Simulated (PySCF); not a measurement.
Gas-phase reaction: 2 GaH3 + 3 O2 ⇌ 2 Ga(OH)3

Method: PySCF energies plus ideal-gas RRHO corrections (1 bar). † marks an energy on the PBE0/def2-TZVP geometry and frequencies; other levels use their own. MP2 freezes the core. 6-31G* has spherical d functions here. Open shells (unrestricted): O2 (multiplicity 3); the rest are closed-shell singlets. B3LYP is the form with VWN-RPA correlation. Ga: all electrons, no relativistic terms. GaH3, Ga(OH)3: computed as isolated molecules; such fragments, hydroxides, amides, oligomers or adducts are transient or little studied in the gas. MP2 isn't extrapolated to the basis-set limit; its ΔH°(298 K) is -1680.7 kJ in def2-SVP and -1842.0 kJ in def2-TZVPP. The harmonic model lacks anharmonicity and excited electronic states, which grow with temperature; levels with a mode under 35 cm⁻¹ are left out.

ΔH° and ΔS° at 298 K: B3LYP/6-31G* -1440 kJ, -416 J/K; HF/6-31G* -1317 kJ, -425 J/K; MP2/def2-TZVPP† -1842 kJ, -419 J/K; PBE/def2-SVP -1492 kJ, -414 J/K; PBE0/def2-TZVP -1600 kJ, -419 J/K.

**Question.** With the heat capacities included, give log10 K (1 bar) at 600, 1200, 1400, 1600, 2500 K from B3LYP/6-31G*, HF/6-31G*, MP2/def2-TZVPP†, PBE/def2-SVP, PBE0/def2-TZVP.

**Answer.** 
| T (K) | B3LYP/6-31G* | HF/6-31G* | MP2/def2-TZVPP† | PBE/def2-SVP | PBE0/def2-TZVP |
|---|---|---|---|---|---|
| 600 | 103.9 | 92.7 | 138.7 | 108.5 | 117.7 |
| 1200 | 41.8 | 36.0 | 59.1 | 44.2 | 48.6 |
| 1400 | 32.9 | 27.9 | 47.8 | 35.0 | 38.8 |
| 1600 | 26.3 | 21.9 | 39.4 | 28.2 | 31.5 |
| 2500 | 9.8 | 6.9 | 18.2 | 11.1 | 13.1 |
